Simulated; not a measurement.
Defect: Y-vacancy pair (Y on one host Zr site, one O site vacant) in cubic BaZrO3, charge state +1. Method: PBE, PAW (plane waves to 420 eV).

Settings of the input:

Input for a build of the program from before 0.2:
```yaml
basis:
  ecutwfc: 420
  ecutrho_ratio: 4
  xc_grid: 2
kpoints:
  mp_grid: { grid: [1, 1, 1] }
hamiltonian:
  xc: pbe
  dispersion: none
  pseudopotentials: { kind: paw }
total_charge: 1
scf:
  occupations: { method: fermi_dirac, width: 0.01 }
  n_bands: 255
  lower_state_search: "off"
neb:
  images: 5
  f_tol: 0.05
  max_iterations: 50
  parallel_images: "off"
```

End of the output, shortened:

```
SCF 241 converged in 6 iterations: F = -141239.186520 eV  dr2 = 2.79e-8
SCF 242 converged in 7 iterations: F = -141239.433273 eV  dr2 = 9.81e-8
NEB iter  48: max|band force component| = 8.591e-2 eV/Å  barrier→ = 0.6615 eV  barrier← = 0.5919 eV  CI = image 3  Δτ_max = 0.0250 Å  (31 SCF iters)
SCF 243 converged in 8 iterations: F = -141239.299727 eV  dr2 = 2.77e-8
SCF 244 converged in 7 iterations: F = -141239.463529 eV  dr2 = 5.87e-8
SCF 245 converged in 4 iterations: F = -141238.869396 eV  dr2 = 7.45e-8
SCF 246 converged in 5 iterations: F = -141239.182988 eV  dr2 = 7.83e-8
SCF 247 converged in 7 iterations: F = -141239.437129 eV  dr2 = 8.31e-8
NEB iter  49: max|band force component| = 9.703e-2 eV/Å  barrier→ = 0.6615 eV  barrier← = 0.5919 eV  CI = image 3  Δτ_max = 0.0125 Å  (31 SCF iters)
SCF 248 converged in 7 iterations: F = -141239.301170 eV  dr2 = 3.63e-8
SCF 249 converged in 7 iterations: F = -141239.468328 eV  dr2 = 1.94e-8
SCF 250 converged in 4 iterations: F = -141238.869404 eV  dr2 = 6.63e-8
SCF 251 converged in 3 iterations: F = -141239.183166 eV  dr2 = 9.69e-8
SCF 252 converged in 5 iterations: F = -141239.437184 eV  dr2 = 2.54e-8
NEB iter  50: max|band force component| = 7.490e-2 eV/Å  barrier→ = 0.6615 eV  barrier← = 0.5919 eV  CI = image 3  Δτ_max = 0.0125 Å  (26 SCF iters)
Free energy (F): -141239.437184 eV
Harris-Foulkes:  -141239.437184 eV  (|F-HF|=4.51e-9)
Internal energy: -141239.437184 eV  (E = F + TS)
E sigma→0 (E₀):  -141239.437184 eV
Fermi energy:    11.214845 eV
  max |Σ_I F_I| component: 5.14e-5 eV/Å
  band table: 255 bands, the self-consistency loop's own, not solved further and not probed for missing levels
```

Problem. The run ended here. Did the program accept it as a result?

Solution. No. It said: NEB band did not converge after 50 iterations: max|band force component| = 7.49e-2 eV/Å (threshold 5.0e-2); raise `neb.max_iterations` in a new run, which can start from the last band evaluated (`neb.initial_path`, with `crystal.atoms` and `neb.final_atoms` set to its first and last images), add images, or start from endpoints closer to local minima.
